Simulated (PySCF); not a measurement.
Gas-phase reaction: 3 TaOF3 + 6 F = 3 TaF5 + O3

Computed with PySCF (xtb for GFN2) and rigid-rotor harmonic-oscillator thermochemistry at 1 bar. † marks an energy on the PBE0/def2-TZVP geometry and frequencies; other levels use their own. Open shells (unrestricted): F (multiplicity 2); the rest are closed-shell singlets. GFN2 has no spin-polarisation term. Spin-orbit splitting is ignored; it lowers the true energy and changes the entropy of F. Ta: scalar-relativistic def2 core potential, no spin-orbit coupling. TaOF3: computed as isolated molecules; such fragments, hydroxides, amides, oligomers or adducts are transient or little studied in the gas. Strong static correlation: O3.

PBE/def2-TZVP† gives ΔH°(298 K) = -1867 kJ.

Question: What do ωB97M-V/def2-TZVP†, GFN2-xTB, M06-2X/def2-TZVP† give?

Answer: ωB97M-V/def2-TZVP†: -1710 kJ; GFN2-xTB: -2316 kJ; M06-2X/def2-TZVP†: -1648 kJ. For scale, ΔH°(298 K) is -1867 kJ at this level, -1710 kJ at ωB97M-V/def2-TZVP†, and runs from -2327 to -818 kJ over the 18 levels computed.
